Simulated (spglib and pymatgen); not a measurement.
Space group Pnma (No. 62); a = 12.354 Å, b = 3.943 Å, c = 14.403 Å, α = β = γ = 90.00°

| atom | site | symmetry | x | y | z |
|---|---|---|---|---|---|
| Sc | 4c | .m. | 0.4473 | 0.2500 | 0.3887 |
| Sc | 4c | .m. | 0.0829 | 0.7500 | 0.4061 |
| Pb | 4c | .m. | 0.2599 | 0.2500 | 0.1766 |
| Se | 4c | .m. | 0.2020 | 0.2500 | 0.8435 |
| Se | 4c | .m. | 0.1233 | 0.2500 | 0.5313 |
| Se | 4c | .m. | 0.0337 | 0.2500 | 0.2849 |
| Se | 4c | .m. | 0.0916 | 0.7500 | 0.0722 |

Question: Which reflections appear in the electron diffraction pattern down [1 -1 0]?

Answer: one of each Friedel pair, out to 0.49 1/Å (kinematic intensities, thin crystal, no double diffraction; above 0.5 % of the strongest):

```json
[
 {"hkl": "002", "g (1/Å)": "0.139", "d (Å)": "7.202", "I (%)": "0.5"},
 {"hkl": "111", "g (1/Å)": "0.275", "d (Å)": "3.635", "I (%)": "0.7"},
 {"hkl": "1 1 -1", "g (1/Å)": "0.275", "d (Å)": "3.635", "I (%)": "0.7"},
 {"hkl": "004", "g (1/Å)": "0.278", "d (Å)": "3.601", "I (%)": "32"},
 {"hkl": "112", "g (1/Å)": "0.300", "d (Å)": "3.330", "I (%)": "1.9"},
 {"hkl": "1 1 -2", "g (1/Å)": "0.300", "d (Å)": "3.330", "I (%)": "1.9"},
 {"hkl": "113", "g (1/Å)": "0.338", "d (Å)": "2.958", "I (%)": "100"},
 {"hkl": "1 1 -3", "g (1/Å)": "0.338", "d (Å)": "2.958", "I (%)": "100"},
 {"hkl": "114", "g (1/Å)": "0.385", "d (Å)": "2.599", "I (%)": "20"},
 {"hkl": "1 1 -4", "g (1/Å)": "0.385", "d (Å)": "2.599", "I (%)": "20"},
 {"hkl": "006", "g (1/Å)": "0.417", "d (Å)": "2.401", "I (%)": "2.9"},
 {"hkl": "115", "g (1/Å)": "0.437", "d (Å)": "2.286", "I (%)": "8.9"},
 {"hkl": "1 1 -5", "g (1/Å)": "0.437", "d (Å)": "2.286", "I (%)": "8.9"},
 {"hkl": "116", "g (1/Å)": "0.494", "d (Å)": "2.023", "I (%)": "12"},
 {"hkl": "1 1 -6", "g (1/Å)": "0.494", "d (Å)": "2.023", "I (%)": "12"}
]
```

Coordinates from mp-542826 of the Materials Project (computed, not measured). (spglib and pymatgen; tolerance 0.01 Å.)
